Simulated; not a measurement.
Time series of an NVE run of SiC (zinc blende; 3C polytype), cell Si32C32, with the crystal as the starting point [in the run: it stayed crystalline; density 3.15 g/cm³, volume +2 % from the start crystal's]. Method: PBE (plane waves, PAW). Free energies are counted from the first row's. On the run's last frame a denser k-mesh moved the forces by 0.029 eV/Å rms, the static pressure by -0.23 GPa and the free energy by -63 meV/atom, which is about how far such values are converged.

```json
[
 {"t (fs)": "0.0", "F − F0 (eV)": "0.000", "E_kin (eV)": "2.486", "P (GPa)": "0.18", "gap at the supercell's Γ (eV)": "1.17"},
 {"t (fs)": "36.0", "F − F0 (eV)": "-0.238", "E_kin (eV)": "2.722", "P (GPa)": "0.02", "gap at the supercell's Γ (eV)": "1.14"},
 {"t (fs)": "72.0", "F − F0 (eV)": "-0.052", "E_kin (eV)": "2.538", "P (GPa)": "0.26", "gap at the supercell's Γ (eV)": "1.19"},
 {"t (fs)": "108.0", "F − F0 (eV)": "-0.253", "E_kin (eV)": "2.737", "P (GPa)": "0.01", "gap at the supercell's Γ (eV)": "1.14"},
 {"t (fs)": "144.0", "F − F0 (eV)": "0.016", "E_kin (eV)": "2.470", "P (GPa)": "0.16", "gap at the supercell's Γ (eV)": "1.12"},
 {"t (fs)": "180.0", "F − F0 (eV)": "-0.072", "E_kin (eV)": "2.558", "P (GPa)": "0.05", "gap at the supercell's Γ (eV)": "1.18"},
 {"t (fs)": "216.0", "F − F0 (eV)": "-0.018", "E_kin (eV)": "2.503", "P (GPa)": "0.04", "gap at the supercell's Γ (eV)": "1.20"},
 {"t (fs)": "252.0", "F − F0 (eV)": "-0.264", "E_kin (eV)": "2.748", "P (GPa)": "0.10", "gap at the supercell's Γ (eV)": "1.17"},
 {"t (fs)": "288.0", "F − F0 (eV)": "-0.007", "E_kin (eV)": "2.492", "P (GPa)": "0.13", "gap at the supercell's Γ (eV)": "1.19"},
 {"t (fs)": "324.0", "F − F0 (eV)": "-0.004", "E_kin (eV)": "2.490", "P (GPa)": "0.07", "gap at the supercell's Γ (eV)": "1.16"},
 {"t (fs)": "360.0", "F − F0 (eV)": "0.098", "E_kin (eV)": "2.389", "P (GPa)": "0.19", "gap at the supercell's Γ (eV)": "1.10"},
 {"t (fs)": "396.0", "F − F0 (eV)": "-0.172", "E_kin (eV)": "2.657", "P (GPa)": "0.11", "gap at the supercell's Γ (eV)": "1.19"},
 {"t (fs)": "432.0", "F − F0 (eV)": "-0.216", "E_kin (eV)": "2.701", "P (GPa)": "0.14", "gap at the supercell's Γ (eV)": "1.18"},
 {"t (fs)": "468.0", "F − F0 (eV)": "0.069", "E_kin (eV)": "2.417", "P (GPa)": "0.11", "gap at the supercell's Γ (eV)": "1.14"},
 {"t (fs)": "504.0", "F − F0 (eV)": "-0.404", "E_kin (eV)": "2.887", "P (GPa)": "0.07", "gap at the supercell's Γ (eV)": "1.19"},
 {"t (fs)": "540.0", "F − F0 (eV)": "-0.135", "E_kin (eV)": "2.620", "P (GPa)": "0.09", "gap at the supercell's Γ (eV)": "1.13"},
 {"t (fs)": "576.0", "F − F0 (eV)": "-0.248", "E_kin (eV)": "2.731", "P (GPa)": "0.05", "gap at the supercell's Γ (eV)": "1.10"},
 {"t (fs)": "612.0", "F − F0 (eV)": "-0.125", "E_kin (eV)": "2.610", "P (GPa)": "0.04", "gap at the supercell's Γ (eV)": "1.18"},
 {"t (fs)": "648.0", "F − F0 (eV)": "-0.209", "E_kin (eV)": "2.694", "P (GPa)": "0.03", "gap at the supercell's Γ (eV)": "1.16"},
 {"t (fs)": "684.0", "F − F0 (eV)": "-0.270", "E_kin (eV)": "2.753", "P (GPa)": "0.06", "gap at the supercell's Γ (eV)": "1.20"},
 {"t (fs)": "720.0", "F − F0 (eV)": "-0.260", "E_kin (eV)": "2.744", "P (GPa)": "0.03", "gap at the supercell's Γ (eV)": "1.21"},
 {"t (fs)": "756.0", "F − F0 (eV)": "-0.116", "E_kin (eV)": "2.601", "P (GPa)": "0.11", "gap at the supercell's Γ (eV)": "1.15"},
 {"t (fs)": "792.0", "F − F0 (eV)": "-0.202", "E_kin (eV)": "2.687", "P (GPa)": "0.14", "gap at the supercell's Γ (eV)": "1.16"},
 {"t (fs)": "828.0", "F − F0 (eV)": "-0.237", "E_kin (eV)": "2.721", "P (GPa)": "0.03", "gap at the supercell's Γ (eV)": "1.20"},
 {"t (fs)": "864.0", "F − F0 (eV)": "-0.276", "E_kin (eV)": "2.761", "P (GPa)": "0.13", "gap at the supercell's Γ (eV)": "1.16"},
 {"t (fs)": "900.0", "F − F0 (eV)": "-0.083", "E_kin (eV)": "2.569", "P (GPa)": "0.09", "gap at the supercell's Γ (eV)": "1.18"},
 {"t (fs)": "936.0", "F − F0 (eV)": "-0.278", "E_kin (eV)": "2.763", "P (GPa)": "0.11", "gap at the supercell's Γ (eV)": "1.21"},
 {"t (fs)": "972.0", "F − F0 (eV)": "0.092", "E_kin (eV)": "2.394", "P (GPa)": "0.01", "gap at the supercell's Γ (eV)": "1.12"},
 {"t (fs)": "1008.0", "F − F0 (eV)": "-0.328", "E_kin (eV)": "2.812", "P (GPa)": "0.07", "gap at the supercell's Γ (eV)": "1.18"},
 {"t (fs)": "1044.0", "F − F0 (eV)": "-0.134", "E_kin (eV)": "2.619", "P (GPa)": "0.02", "gap at the supercell's Γ (eV)": "1.15"},
 {"t (fs)": "1080.0", "F − F0 (eV)": "-0.336", "E_kin (eV)": "2.820", "P (GPa)": "0.01", "gap at the supercell's Γ (eV)": "1.18"},
 {"t (fs)": "1116.0", "F − F0 (eV)": "-0.432", "E_kin (eV)": "2.916", "P (GPa)": "-0.04", "gap at the supercell's Γ (eV)": "1.19"},
 {"t (fs)": "1152.0", "F − F0 (eV)": "0.228", "E_kin (eV)": "2.258", "P (GPa)": "0.20", "gap at the supercell's Γ (eV)": "1.19"},
 {"t (fs)": "1188.0", "F − F0 (eV)": "-0.295", "E_kin (eV)": "2.779", "P (GPa)": "0.01", "gap at the supercell's Γ (eV)": "1.11"},
 {"t (fs)": "1224.0", "F − F0 (eV)": "-0.054", "E_kin (eV)": "2.538", "P (GPa)": "0.14", "gap at the supercell's Γ (eV)": "1.20"},
 {"t (fs)": "1260.0", "F − F0 (eV)": "-0.331", "E_kin (eV)": "2.814", "P (GPa)": "0.05", "gap at the supercell's Γ (eV)": "1.17"},
 {"t (fs)": "1296.0", "F − F0 (eV)": "-0.309", "E_kin (eV)": "2.793", "P (GPa)": "-0.01", "gap at the supercell's Γ (eV)": "1.17"},
 {"t (fs)": "1332.0", "F − F0 (eV)": "-0.023", "E_kin (eV)": "2.507", "P (GPa)": "0.04", "gap at the supercell's Γ (eV)": "1.17"},
 {"t (fs)": "1368.0", "F − F0 (eV)": "-0.169", "E_kin (eV)": "2.655", "P (GPa)": "0.08", "gap at the supercell's Γ (eV)": "1.13"},
 {"t (fs)": "1404.0", "F − F0 (eV)": "-0.188", "E_kin (eV)": "2.672", "P (GPa)": "-0.03", "gap at the supercell's Γ (eV)": "1.14"},
 {"t (fs)": "1440.0", "F − F0 (eV)": "0.266", "E_kin (eV)": "2.220", "P (GPa)": "0.19", "gap at the supercell's Γ (eV)": "1.15"},
 {"t (fs)": "1476.0", "F − F0 (eV)": "-0.377", "E_kin (eV)": "2.860", "P (GPa)": "0.01", "gap at the supercell's Γ (eV)": "1.12"},
 {"t (fs)": "1512.0", "F − F0 (eV)": "0.054", "E_kin (eV)": "2.431", "P (GPa)": "0.18", "gap at the supercell's Γ (eV)": "1.18"},
 {"t (fs)": "1548.0", "F − F0 (eV)": "-0.528", "E_kin (eV)": "3.011", "P (GPa)": "0.02", "gap at the supercell's Γ (eV)": "1.19"},
 {"t (fs)": "1584.0", "F − F0 (eV)": "0.041", "E_kin (eV)": "2.444", "P (GPa)": "0.10", "gap at the supercell's Γ (eV)": "1.13"},
 {"t (fs)": "1620.0", "F − F0 (eV)": "0.096", "E_kin (eV)": "2.389", "P (GPa)": "0.10", "gap at the supercell's Γ (eV)": "1.16"},
 {"t (fs)": "1656.0", "F − F0 (eV)": "-0.309", "E_kin (eV)": "2.793", "P (GPa)": "0.00", "gap at the supercell's Γ (eV)": "1.18"},
 {"t (fs)": "1692.0", "F − F0 (eV)": "0.188", "E_kin (eV)": "2.297", "P (GPa)": "0.05", "gap at the supercell's Γ (eV)": "1.10"},
 {"t (fs)": "1728.0", "F − F0 (eV)": "-0.300", "E_kin (eV)": "2.784", "P (GPa)": "0.03", "gap at the supercell's Γ (eV)": "1.17"},
 {"t (fs)": "1764.0", "F − F0 (eV)": "0.124", "E_kin (eV)": "2.361", "P (GPa)": "0.05", "gap at the supercell's Γ (eV)": "1.19"},
 {"t (fs)": "1800.0", "F − F0 (eV)": "-0.166", "E_kin (eV)": "2.650", "P (GPa)": "0.01", "gap at the supercell's Γ (eV)": "1.13"},
 {"t (fs)": "1836.0", "F − F0 (eV)": "-0.119", "E_kin (eV)": "2.603", "P (GPa)": "0.10", "gap at the supercell's Γ (eV)": "1.21"},
 {"t (fs)": "1872.0", "F − F0 (eV)": "-0.185", "E_kin (eV)": "2.668", "P (GPa)": "0.10", "gap at the supercell's Γ (eV)": "1.18"},
 {"t (fs)": "1908.0", "F − F0 (eV)": "0.134", "E_kin (eV)": "2.352", "P (GPa)": "0.22", "gap at the supercell's Γ (eV)": "1.16"},
 {"t (fs)": "1944.0", "F − F0 (eV)": "-0.194", "E_kin (eV)": "2.678", "P (GPa)": "0.05", "gap at the supercell's Γ (eV)": "1.23"},
 {"t (fs)": "1980.0", "F − F0 (eV)": "0.045", "E_kin (eV)": "2.440", "P (GPa)": "0.11", "gap at the supercell's Γ (eV)": "1.18"},
 {"t (fs)": "2016.0", "F − F0 (eV)": "-0.257", "E_kin (eV)": "2.741", "P (GPa)": "0.04", "gap at the supercell's Γ (eV)": "1.15"},
 {"t (fs)": "2052.0", "F − F0 (eV)": "-0.132", "E_kin (eV)": "2.616", "P (GPa)": "-0.08", "gap at the supercell's Γ (eV)": "1.23"},
 {"t (fs)": "2088.0", "F − F0 (eV)": "-0.224", "E_kin (eV)": "2.708", "P (GPa)": "-0.03", "gap at the supercell's Γ (eV)": "1.15"},
 {"t (fs)": "2124.0", "F − F0 (eV)": "-0.095", "E_kin (eV)": "2.579", "P (GPa)": "0.05", "gap at the supercell's Γ (eV)": "1.18"},
 {"t (fs)": "2160.0", "F − F0 (eV)": "-0.197", "E_kin (eV)": "2.681", "P (GPa)": "-0.03", "gap at the supercell's Γ (eV)": "1.22"},
 {"t (fs)": "2196.0", "F − F0 (eV)": "-0.100", "E_kin (eV)": "2.585", "P (GPa)": "0.15", "gap at the supercell's Γ (eV)": "1.14"},
 {"t (fs)": "2232.0", "F − F0 (eV)": "-0.170", "E_kin (eV)": "2.653", "P (GPa)": "0.01", "gap at the supercell's Γ (eV)": "1.17"},
 {"t (fs)": "2268.0", "F − F0 (eV)": "-0.322", "E_kin (eV)": "2.805", "P (GPa)": "0.08", "gap at the supercell's Γ (eV)": "1.20"},
 {"t (fs)": "2304.0", "F − F0 (eV)": "0.014", "E_kin (eV)": "2.470", "P (GPa)": "-0.01", "gap at the supercell's Γ (eV)": "1.13"},
 {"t (fs)": "2340.0", "F − F0 (eV)": "-0.316", "E_kin (eV)": "2.800", "P (GPa)": "0.13", "gap at the supercell's Γ (eV)": "1.20"},
 {"t (fs)": "2376.0", "F − F0 (eV)": "0.057", "E_kin (eV)": "2.428", "P (GPa)": "0.04", "gap at the supercell's Γ (eV)": "1.16"},
 {"t (fs)": "2412.0", "F − F0 (eV)": "-0.076", "E_kin (eV)": "2.560", "P (GPa)": "0.01", "gap at the supercell's Γ (eV)": "1.10"},
 {"t (fs)": "2448.0", "F − F0 (eV)": "0.167", "E_kin (eV)": "2.318", "P (GPa)": "-0.05", "gap at the supercell's Γ (eV)": "1.15"},
 {"t (fs)": "2484.0", "F − F0 (eV)": "0.003", "E_kin (eV)": "2.481", "P (GPa)": "0.05", "gap at the supercell's Γ (eV)": "1.15"},
 {"t (fs)": "2520.0", "F − F0 (eV)": "0.050", "E_kin (eV)": "2.434", "P (GPa)": "-0.06", "gap at the supercell's Γ (eV)": "1.13"},
 {"t (fs)": "2556.0", "F − F0 (eV)": "-0.112", "E_kin (eV)": "2.596", "P (GPa)": "0.13", "gap at the supercell's Γ (eV)": "1.19"},
 {"t (fs)": "2592.0", "F − F0 (eV)": "-0.040", "E_kin (eV)": "2.524", "P (GPa)": "0.05", "gap at the supercell's Γ (eV)": "1.17"}
]
```

Task: Estimate the mean temperature and pressure of the run and judge its energy conservation.

Result: With 3N − 3 = 189 degrees of freedom, T = 2⟨E_kin⟩/((3N − 3)k_B) = 320 K over all steps; mean pressure 0.06 ± 0.01 GPa; F + E_kin drifts by -0.01 meV/atom per ps, negligible against the kinetic energy of 41 meV/atom. The gap at the supercell's Γ point averages 1.17 eV.
